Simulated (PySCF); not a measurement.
ReO₃Cl, SMILES [O]=[Re](=[O])(=[O])[Cl], multiplicity 1.

The structure is a stationary point at B3LYP-D3(BJ)/def2-SVP. The spin state was assumed, not searched. The isomer is the one that the SMILES or the coordinates give; other isomers of the formula were not compared. The def2 effective core potentials stand for the cores of Re; spin–orbit coupling is left out.

Method: PySCF with CAM-B3LYP/def2-TZVP.

The molecule is in vacuum.

```yaml
total_energy: -764.31288 hartree
point_group: C3v
highest_occupied_level: -11.58 eV
lowest_empty_level: -2.52 eV
orbital_gap: 9.07 eV
dipole_moment: 0.361 e·Å
quadrupole, principal values (traceless, Buckingham form, about the centre of nuclear charge): -1.80, -1.80, 3.60 D·Å
mean_static_polarisability: 55.3 bohr³ (8.19 Å³)
polarisability_principal_values: 51.3, 51.3, 63.3 bohr³
```
